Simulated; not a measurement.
# Se on Ni(110): change of the work function, part 5 of 6

How does Se on the longbridge site change the work function of Ni(110) as the layer fills?

Plane-wave DFT, PBE, built-in PAW (the session's first sound run).

So far, work function, upper face (eV): step 2 (the clean slab) 4.57; step 4 (adsorbate added, k-mesh 5×6×1, coverage 0.5 ML) 4.81; step 5 (the covered slab, k-mesh 9×12×1, coverage 1 ML) 4.38; step 7 (the slab at 0.25 ML, atoms frozen) 4.68; step 8 (the substrate of the 0.25 ML cell alone) 4.58.

### Step 9. The adsorbate layer of the 0.25 ML cell alone

System of this step: Se/Ni(110), adsorbate layer alone, atoms held. The cell holds 1 atom: 1 Se. Its edges and angles: a = 7.040 Å, b = 4.978 Å, c = 24.723 Å, α = 90.0°, β = 90.0°, γ = 90.0°. Vacuum lies along c.

The third part; a free layer of atoms may carry a moment, so spin is on.

The input, input.yaml:

```yaml
crystal:
  lattice:
    - [7.04, 0.0, 0.0]
    - [0.0, 4.9780317396, 0.0]
    - [0.0, 0.0, 24.7232549316]
  atoms:
    - { symbol: Se, position: [0.25, 0.0, 0.6085114786], spin: 1.0 }
magnetization:
  spin_polarized: true
kpoints:
  mp_grid: { grid: [5, 6, 1] }
hamiltonian:
  xc: pbe
scf:
  occupations: { method: fermi_dirac, width: 0.1 }
  convergence: { dr2_threshold: 1.0e-08 }
efield:
  axis: 3
  dipole_correction: true
  ramp_position: 0.97
  ramp_width: 0.06
output:
  write_potential: true
  write_density: true
  volumetric_format: npy
```

On the command line:

```console
> dft run input.yaml --threads 4 --pin off --max-ram 12288MiB --backend cpu --events-out ev --progress --plain --runs-dir out
```

Numbers of over 12 decimals in the logs are rounded to 6 here.

The log of the run:

```text
[...]
Crystal: 1 atoms, lattice volume = 866.435 Å³
Basis set: ecut = 420 eV, 16973 PW (Γ)
Bands: 13, of which v1, the nominal top of the filled ones, is band 8 counted from 1 (7 counted from 0)
Symmetry: 4 space group operations
k-points: 12 of 30
[...]
Starting moments: Σ|m| = 1 μB on 1 of 1 site
[...]
SCF iter  18: F=—  HF=-5466.544351 eV  |F-HF|=—  |Δ(HF+E_count)|=   1.30e-2  Δρ=8.16e-4 (↑8.16e-4 ↓4.38e-4)  dr2=1.29e-3  dr2_m=3.12e-3  M=2.000 μB ∫|m|=2.066 μB  β_m=1.20  ethr=1.87e-6  p=-0.000 e·Å  D=-3.79e-7 V/Å  ΔV_dip=0.00 eV  dr2_dipole=7.14e-14  V_vac-E_F(+/−)=5.55/5.55 eV  ⟨swp⟩=3.0  Hψ=612  notcnv=0
[...]
spin-set hold released at iteration 18 (site moments' squared step at or under half its running peak, from the soft ceiling on): the magnetisation degrees of freedom join the quasi-Newton model from the next iteration; the mixer history was flushed
SCF iter  19: F=—  HF=-5466.559813 eV  |F-HF|=—  |Δ(HF+E_count)|=   1.55e-2  Δρ=1.28e-3 (↑1.13e-4 ↓1.28e-3)  dr2=1.28e-2  dr2_m=3.84e-3  M=2.000 μB ∫|m|=2.065 μB  β_m=1.20  ethr=1.87e-6  p=-0.000 e·Å  D=-4.31e-7 V/Å  ΔV_dip=0.00 eV  dr2_dipole=3.84e-13  V_vac-E_F(+/−)=5.56/5.56 eV  ⟨swp⟩=3.2  Hψ=629  notcnv=0  κ⁻¹=1.0e0(r=1)
density mixer auto → broyden: no gap read (density of states about μ 1.84 of a free-electron gas's, 38 screened modes)
SCF iter  20: F=—  HF=-5466.563415 eV  |F-HF|=—  |Δ(HF+E_count)|=   3.60e-3  Δρ=1.36e-3 (↑1.68e-5 ↓1.36e-3)  dr2=1.74e-2  dr2_m=3.70e-3  M=2.000 μB ∫|m|=2.065 μB  β_m=1.20  ethr=1.87e-6  p=-0.000 e·Å  D=-4.04e-7 V/Å  ΔV_dip=0.00 eV  dr2_dipole=3.23e-13  V_vac-E_F(+/−)=5.57/5.57 eV  ⟨swp⟩=2.0  Hψ=424  notcnv=0  κ⁻¹=2.2e-4(r=2)
[...]
SCF iter  49: F=-5466.566591 eV  HF=-5466.566591 eV  |F-HF|=6.54e-10  |Δ(HF+E_count)|=  9.55e-11  Δρ=1.58e-7 (↑7.46e-8 ↓1.58e-7)  dr2=1.79e-10  dr2_m=7.84e-11  M=2.000 μB ∫|m|=2.065 μB  ethr=6.46e-12  p=-0.000 e·Å  D=-5.31e-7 V/Å  ΔV_dip=0.00 eV  dr2_dipole=6.38e-16  V_vac-E_F(+/−)=5.66/5.66 eV  ⟨swp⟩=1.0  Hψ=936  notcnv=0
SCF 1 converged in 49 iterations: F = -5466.566591 eV  dr2 = 1.79e-10
[...]
at 6 of the mixer's solves, the last at iteration 34, it left a direction of its history that read negative out of its fit and stepped the other way along it
[...]
this state was not tested for a lower state beside it, because the mixer in use, unlike msr1, does not test its closes by its own steps (another_mixer; see scf.mixing.algorithm and scf.lower_state_search)
SCF converged after 49 iterations
an eigenvalue changed by more than its tolerance at an iteration that met the thresholds in force, so the SCF went on 2 times, its first undamped step at iteration 48: the last check found none over its tolerance
Magnetization: 2.0000 μB (9.0000 up, 7.0000 down)
Absolute magnetization: 2.0043 μB (∫|ρ↑−ρ↓|, with the PAW one-centre terms)
[...]
Per-site moments (μB) at R_I (Å): [(1.941047, 2.053438092585)]
Free energy (F): -5466.566591 eV
[...]
Internal energy: -5466.406476 eV  (E = F + TS)
E sigma→0 (E₀):  -5466.486534 eV
Entropy (-TS):   -0.160115 eV (-160.115 meV/atom)
Fermi energy:    -5.287882 eV
Dipole field:    D = -0.000001 V/Å  (p = -0.000003 e·Å, saw-weighted, corrected)
Work function:   Φ+ = 5.6638 eV   Φ− = 5.6638 eV
[...]
--- Band table (eV; the first three rows and the last of 24) ---
  k-point 0 ↑: bands = [... 4 lower, -52.6597, -17.5502, -6.8591, -6.8187, -6.3871, -0.8627, 0.2143, 0.4205, ... 1 higher]
  k-point 1 ↑: bands = [... 4 lower, -52.6597, -17.5456, -6.8461, -6.8063, -6.4918, -0.6365, 0.3583, 0.5917, ... 1 higher]
  k-point 2 ↑: bands = [... 4 lower, -52.6597, -17.5363, -6.8198, -6.7812, -6.6851, -0.0463, 0.7680, 1.1003, ... 1 higher]
  k-point 11 ↓: bands = [... 4 lower, -52.4822, -15.9497, -5.4928, -5.1644, -5.1394, 1.3409, 1.6656, 1.8282, ... 1 higher]
```

Run time: 25 s. Hardware: 4 threads of Arm Neoverse V1, shared host; peak memory 1 GiB; 95 s of CPU time.

Numbers from this step:

* energy at zero smearing: -5466.4865 eV
* total moment: 2.000 μB
* site moments: 1.941 μB
* work function, upper face: 5.664 eV
* dipole along the normal: -2.62e-6 e·Å

Site moment by atom:

```
atom  site moment (μB)
 Se1              1.94
```

The free layer carries a moment of 2.0 μB a cell.

### Step 10. Density difference at 0.25 ML

This step: plane-wave DFT, PBE, built-in PAW; density difference on adsorption.

The densities of the parts are taken from that of the whole and averaged over planes; the first moment of what is left gives the step in the potential.

This step gave:

* largest charge moved: -0.001235 e/Å²
* potential step from the moved charge: 0.1122 eV

The electron density difference oscillates, so the rows of the table below give means over windows of 1 Å about each position, cut where the curve ends. Its maxima inside the range that stand out by 2 % of the span (Å: e/Å³): 8.9: 3.2e-4, 10.6: 1.4e-4, 11.4: 1.6e-4, 11.9: 6.0e-5, 12.8: 0.00238, 13.9: 0.00130, 14.7: 0.00193, 15.7: 1.0e-3. Its minima: 10.2: -2.6e-4, 11.1: -6.2e-5, 11.7: -8.8e-5, 12.4: -5.9e-4, 13.6: -0.00423, 14.1: -8.6e-4, 15.2: -3.1e-5, 16.5: -4.5e-4.

Planar mean, whole system less its parts. The electron density difference by z; means over each step:

```
z (Å)  electron density difference (e/Å³)
    5                             -3.1e-7
    6                             -2.8e-6
    7                             -1.6e-5
    8                             -4.8e-5
    9                              1.1e-4
   10                             -9.4e-5
   11                              1.6e-5
   12                             -1.4e-4
   13                             -7.5e-5
   14                             -6.6e-4
   15                              1.0e-3
   16                              2.1e-4
   17                             -2.5e-4
   18                             -3.4e-5
   19                             -2.8e-6
   20                             -2.0e-7
```

Planar mean, whole system less its parts. The electrons moved below z by z:

z (Å), electrons moved below z (e/Å²) and a bar from the least value:
```
      5.0    0.00000 #################
      5.5    0.00000 #################
      6.0    0.00000 #################
      6.5    0.00000 #################
      7.0   -0.00001 #################
      7.5   -0.00002 ################
      8.0   -0.00004 ################
      8.5   -0.00007 ################
      9.0    0.00001 #################
      9.5    0.00003 #################
     10.0    0.00000 #################
     10.5   -0.00005 ################
     11.0   -0.00005 ################
     11.5   -0.00003 ################
     12.0   -0.00004 ################
     12.5   -0.00017 ##############
     13.0    0.00072 ##############################
     13.5   -0.00053 #######
     14.0   -0.00092 
     14.5   -0.00083 ##
     15.0   -0.00004 ################
     15.5    0.00012 ###################
     16.0    0.00044 #########################
     16.5    0.00026 ######################
     17.0    0.00010 ###################
     17.5    0.00003 #################
     18.0    0.00001 #################
     18.5    0.00000 #################
     19.0    0.00000 #################
     19.5    0.00000 #################
     20.0    0.00000 #################
     20.5    0.00000 #################
     21.0    0.00000 #################
     21.5    0.00000 #################
     22.0    0.00000 #################
     22.5    0.00000 #################
     23.0    0.00000 #################
     23.5    0.00000 #################
     24.0    0.00000 #################
     24.5    0.00000 #################
```

### Step 11. A changed input: hamiltonian.xc = "r2scan"

This step: plane-wave DFT, PBE, built-in PAW, but for the change named below.

System of this step: Se/Ni(110). The cell holds 6 atoms: 5 Ni and 1 Se. Its edges and angles: a = 3.520 Å, b = 2.489 Å, c = 24.723 Å, α = 90.0°, β = 90.0°, γ = 90.0°. Vacuum lies along c.

A run with a changed input: it repeats the earlier run at 1 ML with hamiltonian.xc from pbe to r2scan.

input.yaml, the sections that differ from step 9:

```yaml
crystal:
  lattice:
    - [3.52, 0.0, 0.0]
    - [0.0, 2.4890158698, 0.0]
    - [0.0, 0.0, 24.7232549316]
  atoms:
    - { symbol: Ni, position: [0.0, 0.0, 0.3640297374], spin: 0.8 }
    - { symbol: Ni, position: [0.5, 0.5, 0.4143672814], spin: 0.69 }
    - { symbol: Ni, position: [0.0, 0.0, 0.4633975924], spin: 0.72 }
    - { symbol: Ni, position: [0.5, 0.5, 0.516464493], spin: 0.69 }
    - { symbol: Ni, position: [0.0, 0.0, 0.5606652443], spin: 0.8 }
    - { symbol: Se, position: [0.5, 0.0, 0.6359702626] }
kpoints:
  mp_grid: { grid: [9, 12, 1] }
hamiltonian:
  xc: r2scan
relax:
  f_tol: 0.02
  max_steps: 60
  constraints: [{ sites: [0, 1] }]
output:
  bader: true
  write_potential: true
  write_density: true
  volumetric_format: npy
# magnetization, scf, efield: as in step 9
```

The log of the run:

```text
[...]
Crystal: 6 atoms, lattice volume = 216.609 Å³
Basis set: ecut = 500 eV, 5519 PW (Γ), exchange–correlation on 108×80×768 points (64 copies of the dense FFT grid, shifted against one another)
Bands: 66, of which v1, the nominal top of the filled ones, is band 53 counted from 1 (52 counted from 0)
Symmetry: 4 space group operations
k-points: 35 of 108
[...]
Starting moments: Σ|m| = 3.7 μB on 5 of 6 sites
[...]
SCF iter   1: F=—  HF=-34696.289408 eV  |F-HF|=—  |Δ(HF+E_count)|=         —  Δρ=2.24e-2 (↑2.24e-2 ↓1.67e-2)  dr2=2.31e1  dr2_τ=4.24e-2  dr2_m=2.73e-1  M=3.668 μB ∫|m|=4.002 μB  β_m=1.00  ethr=3.10e-3  p=-0.000 e·Å  D=-9.38e-7 V/Å  ΔV_dip=0.00 eV  dr2_dipole=4.04e0  V_vac-E_F(+/−)=7.00/7.00 eV  ⟨swp⟩=11.1  Hψ=24426  notcnv=0  defer=95
[...]
SCF iter  24: F=-34702.787734 eV  HF=-34702.787734 eV  |F-HF|=7.20e-10  |Δ(HF+E_count)|=   1.15e-8  Δρ=1.45e-6 (↑3.85e-7 ↓1.45e-6)  dr2=6.20e-9  dr2_τ=1.71e-11  dr2_m=8.04e-10  M=3.945 μB ∫|m|=4.843 μB  ethr=1.25e-12  p=-0.039 e·Å  D=-3.27e-2 V/Å  ΔV_dip=0.81 eV  dr2_dipole=1.27e-10  V_vac-E_F(+/−)=4.99/4.19 eV  ⟨swp⟩=7.6  Hψ=35389  notcnv=0
SCF 1 converged in 24 iterations: F = -34702.787734 eV  dr2 = 6.20e-9
[...]
relax step   1: F+E_penalty+E_count = -34702.78773354 eV  Δ(F+E_penalty+E_count) = +0.000e0 eV  max|allowed force component| = 1.393e0 eV/Å  Δτ_max = 0.0000 Å  (24 SCF iters, accepted)
[...]
SCF iter  17: F=-34702.993187 eV  HF=-34702.993187 eV  |F-HF|=4.32e-9  |Δ(HF+E_count)|=   9.69e-9  Δρ=1.33e-6 (↑4.48e-7 ↓1.33e-6)  dr2=6.54e-9  dr2_τ=1.38e-11  dr2_m=5.20e-10  M=3.816 μB ∫|m|=4.681 μB  ethr=1.00e-12  p=-0.027 e·Å  D=-2.24e-2 V/Å  ΔV_dip=0.55 eV  dr2_dipole=5.30e-10  V_vac-E_F(+/−)=4.76/4.20 eV  ⟨swp⟩=7.7  Hψ=33775  notcnv=0
SCF 2 converged in 17 iterations: F = -34702.993187 eV  dr2 = 6.54e-9
relax step   2: F+E_penalty+E_count = -34702.99318665 eV  Δ(F+E_penalty+E_count) = -2.055e-1 eV  max|allowed force component| = 8.252e-1 eV/Å  Δτ_max = 0.1933 Å  (17 SCF iters, accepted)
SCF iter   1: F=—  HF=-34702.799992 eV  |F-HF|=—  |Δ(HF+E_count)|=         —  Δρ=5.71e-3 (↑5.45e-3 ↓5.71e-3)  dr2=3.06e-1  dr2_τ=6.84e-2  dr2_m=4.12e-2  M=3.673 μB ∫|m|=4.516 μB  β_m=1.00  ethr=2.74e-3  p=-0.027 e·Å  D=-2.24e-2 V/Å  ΔV_dip=0.55 eV  dr2_dipole=9.98e-2  V_vac-E_F(+/−)=4.71/4.15 eV  ⟨swp⟩=5.5  Hψ=13485  notcnv=0  defer=131
[...]
SCF iter  20: F=-34703.059872 eV  HF=-34703.059872 eV  |F-HF|=1.83e-9  |Δ(HF+E_count)|=  1.89e-10  Δρ=4.67e-7 (↑1.80e-7 ↓4.67e-7)  dr2=1.05e-9  dr2_τ=1.60e-12  dr2_m=6.15e-11  M=3.620 μB ∫|m|=4.417 μB  ethr=1.00e-12  p=-0.015 e·Å  D=-1.23e-2 V/Å  ΔV_dip=0.30 eV  dr2_dipole=1.78e-10  V_vac-E_F(+/−)=4.56/4.25 eV  ⟨swp⟩=7.4  Hψ=31691  notcnv=0
SCF 3 converged in 20 iterations: F = -34703.059872 eV  dr2 = 1.05e-9
relax step   3: F+E_penalty+E_count = -34703.05987156 eV  Δ(F+E_penalty+E_count) = -6.668e-2 eV  max|allowed force component| = 1.776e-1 eV/Å  Δτ_max = 0.1779 Å  (20 SCF iters, accepted)
[...]
relax step   4: F+E_penalty+E_count = -34703.06438072 eV  Δ(F+E_penalty+E_count) = -4.509e-3 eV  max|allowed force component| = 3.929e-2 eV/Å  Δτ_max = 0.0346 Å  (17 SCF iters, accepted)
SCF iter   1: F=—  HF=-34703.063417 eV  |F-HF|=—  |Δ(HF+E_count)|=         —  Δρ=3.20e-4 (↑1.96e-4 ↓3.20e-4)  dr2=3.49e-4  dr2_τ=3.33e-4  dr2_m=5.28e-5  M=3.647 μB ∫|m|=4.456 μB  β_m=1.00  ethr=2.60e-6  p=-0.017 e·Å  D=-1.42e-2 V/Å  ΔV_dip=0.35 eV  dr2_dipole=3.54e-5  V_vac-E_F(+/−)=4.61/4.26 eV  ⟨swp⟩=2.7  Hψ=10641  notcnv=0  defer=202
[...]
SCF iter  14: F=-34703.064536 eV  HF=-34703.064536 eV  |F-HF|=1.43e-9  |Δ(HF+E_count)|=   9.01e-9  Δρ=8.28e-7 (↑3.39e-7 ↓8.28e-7)  dr2=3.23e-9  dr2_τ=4.82e-12  dr2_m=1.91e-10  M=3.647 μB ∫|m|=4.458 μB  ethr=1.09e-12  p=-0.017 e·Å  D=-1.43e-2 V/Å  ΔV_dip=0.35 eV  dr2_dipole=3.28e-10  V_vac-E_F(+/−)=4.61/4.26 eV  ⟨swp⟩=7.6  Hψ=35194  notcnv=0
SCF 5 converged in 14 iterations: F = -34703.064536 eV  dr2 = 3.23e-9
relax step   5: F+E_penalty+E_count = -34703.06453639 eV  Δ(F+E_penalty+E_count) = -1.557e-4 eV  max|allowed force component| = 5.225e-3 eV/Å  Δτ_max = 0.0057 Å  (14 SCF iters, accepted)
[...]
SCF iter   1: F=—  HF=-34703.064536 eV  |F-HF|=—  |Δ(HF+E_count)|=         —  Δρ=6.42e-7 (↑3.32e-7 ↓6.42e-7)  dr2=2.87e-10  dr2_τ=1.96e-12  dr2_m=3.28e-10  M=3.647 μB ∫|m|=4.458 μB  β_m=1.00  ethr=1.00e-12  p=-0.017 e·Å  D=-1.43e-2 V/Å  ΔV_dip=0.35 eV  dr2_dipole=3.35e-15  V_vac-E_F(+/−)=4.61/4.26 eV  ⟨swp⟩=2.6  Hψ=18225  notcnv=0
efield: sawtooth ramp at fractional position 0.9700 (kept from the solve that this one continues, or follows in the run), width 0.0600; the density the first Hamiltonian is built on has a dipole p = -0.017 e·Å; the dipole correction subtracts the counter field D = -1.43e-2 V/Å, which shifts the + side's vacuum level by +0.35 eV against the − side's; the planar-averaged density in the ramp window peaks in size at 1.4e-6 e/Å³
[...]
SCF iter   9: F=-34703.064536 eV  HF=-34703.064536 eV  |F-HF|=8.67e-9  |Δ(HF+E_count)|=  3.86e-10  Δρ=1.36e-6 (↑2.41e-7 ↓1.36e-6)  dr2=8.15e-9  dr2_τ=9.54e-12  dr2_m=6.99e-10  M=3.647 μB ∫|m|=4.458 μB  ethr=1.00e-12  p=-0.017 e·Å  D=-1.43e-2 V/Å  ΔV_dip=0.35 eV  dr2_dipole=8.65e-10  V_vac-E_F(+/−)=4.61/4.26 eV  ⟨swp⟩=8.5  Hψ=32873  notcnv=0
SCF 6 converged in 9 iterations: F = -34703.064536 eV  dr2 = 8.15e-9
[...]
SCF converged after 9 iterations
Stability not checked: this state was not tested for a lower state beside it, because the mixer in use, unlike msr1, does not test its closes by its own steps (another_mixer; see scf.mixing.algorithm and scf.lower_state_search)
[...]
Magnetization: 3.6474 μB (54.8237 up, 51.1763 down)
Absolute magnetization: 4.4622 μB (∫|ρ↑−ρ↓|, with the PAW one-centre terms)
[...]
Per-site moments (μB) at R_I (Å): [(1.000470, 1.007880), (0.826853, 0.997962), (0.801860, 1.005460), (0.736138, 0.997962), (0.566645, 0.957010), (0.014955, 0.957010)]
Free energy (F): -34703.064536 eV
[...]
Internal energy: -34702.868606 eV  (E = F + TS)
E sigma→0 (E₀):  -34702.966571 eV
Entropy (-TS):   -0.195930 eV (-32.655 meV/atom)
Fermi energy:    2.732503 eV
Dipole field:    D = -0.014386 V/Å  (p = -0.017221 e·Å, saw-weighted, corrected)
Work function:   Φ+ = 4.6113 eV   Φ− = 4.2556 eV
[...]
--- Forces (eV/Å), atoms counted from 1 ---
  atom   1  Ni     0.00000000     0.00000000     0.61826551
  atom   2  Ni     0.00000000     0.00000000    -0.62030890
  atom   3  Ni     0.00000000     0.00000000     0.00522432
  atom   4  Ni     0.00000000     0.00000000    -0.00214368
  atom   5  Ni     0.00000000     0.00000000    -0.00113299
  atom   6  Se     0.00000000     0.00000000     0.00013029
  max |Σ_I F_I| component: 3.45e-5 eV/Å
--- Band table (eV; the first three rows and the last of 70) ---
  k-point 0 ↑: bands = [... 49 lower, 1.2377, 1.4307, 1.4376, 1.6525, 1.7401, 2.1400, 2.9538, 5.4791, ... 9 higher]
  k-point 1 ↑: bands = [... 49 lower, 1.2488, 1.3625, 1.5017, 1.5849, 1.6114, 2.3296, 3.0731, 5.6278, ... 9 higher]
  k-point 2 ↑: bands = [... 49 lower, 1.3136, 1.3581, 1.4560, 1.6191, 1.6712, 2.6251, 3.4220, 4.3818, ... 9 higher]
  k-point 34 ↓: bands = [... 49 lower, 2.9819, 3.0989, 3.2293, 3.2694, 3.3331, 3.5993, 5.0885, 5.7741, ... 9 higher]
--- Relaxed structure (5 steps of the walk, 5 accepted, 0 SCFs on fresh bases) ---
  F+E_penalty+E_count = -34703.06453639 eV   max|allowed force component| = 5.225e-3 eV/Å
  atoms:
    - { symbol: Ni, position: [0.0, 0.0, 0.3640297374] }
    - { symbol: Ni, position: [0.5, 0.5, 0.414367] }
    - { symbol: Ni, position: [0.0, 0.0, 0.462858] }
    - { symbol: Ni, position: [0.5, 0.5, 0.512223] }
    - { symbol: Ni, position: [0.0, 0.0, 0.561448] }
    - { symbol: Se, position: [0.5, 0.0, 0.622589] }
--- Bader charges: 6 sites ---
  site symbol  charge [e]  shift [e]    m [muB]
     0     Ni      0.0288     0.0003     0.9448
     1     Ni     -0.0316     0.0003     0.7456
     2     Ni      0.0162     0.0000     0.7367
     3     Ni      0.0463     0.0002     0.6786
     4     Ni      0.1318     0.0000     0.5166
     5     Se     -0.1915     0.0002     0.0251
  estimated error of the sums over rays = 4.9e-4 e
```

The job ended after 12 min (4 threads; peak memory 2 GiB).

The steps of the relaxation:

```
step  energy less that of the first step (eV)  largest force component (eV/Å)
   1                                   0.0000                          1.3926
   2                                  -0.2055                          0.8252
   3                                  -0.2721                          0.1776
   4                                  -0.2766                          0.0393
   5                                  -0.2768                          0.0052
```

The run keeps the 4 symmetry operations that it works with, so distortions that break them were not tested.

The atoms that moved most (Å):

```
atom     dx     dy      dz  length
 Se6  0.000  0.000  -0.331   0.331
 Ni4  0.000  0.000  -0.105   0.105
 Ni5  0.000  0.000   0.019   0.019
 Ni3  0.000  0.000  -0.013   0.013
```

The relaxed structure:

```xyz
6
Lattice="3.5200 0.0000 0.0000 0.0000 2.4890 0.0000 0.0000 0.0000 24.7233" Properties=species:S:1:pos:R:3
Ni    0.0000    0.0000    9.0000
Ni    1.7600    1.2445   10.2445
Ni    0.0000    0.0000   11.4433
Ni    1.7600    1.2445   12.6638
Ni    0.0000    0.0000   13.8808
Se    1.7600    0.0000   15.3924
```

This step gave:

| Property | Result |
| --- | --- |
| energy at zero smearing | -34702.9666 eV |
| total moment | 3.647 μB |
| site moments | 1.000, 0.8269, 0.8019, 0.7361, 0.5666, 0.01495 μB |
| work function, upper face | 4.611 eV |
| work function, lower face | 4.256 eV |
| dipole along the normal | -0.01722 e·Å |
| step between the vacuum levels | 0.3557 eV |

Site moment by atom:

```
atom  site moment (μB)
 Ni1              1.00
 Ni2              0.83
 Ni3              0.80
 Ni4              0.74
 Ni5              0.57
 Se6              0.01
```

```
                      quantity  this run  earlier run  difference
work function, upper face (eV)     4.611        4.380        0.23
work function, lower face (eV)     4.256        4.476       -0.22
 dipole along the normal (e·Å)  -0.01722     0.004654      -0.022
             total moment (μB)     3.647        2.786        0.86
```

What moves beyond 0.01 in its unit (for the dipole 0.5 % and 5e-5 e·Å): dipole along the normal (-0.0219 e·Å), total moment (+0.862 μB), work function, upper face (+0.231 eV) and work function, lower face (-0.221 eV).

(Part 5 of 6 ends here.)

[Logs are printed without paths, hosts, clocks, repeated set-up lines and the standing remarks that a program may print on its own settings, such as how far it seeks lower states.]

[Hosts, paths, dates, database ids (printed as entryN), source tags and the programs' standing remarks are cut or masked in the printed files.]

[Maps of the electrostatic potential energy from the program leave out the sawtooth potential of an applied field or a dipole correction, so their vacuum need not be flat; planar profiles and work functions include it.]
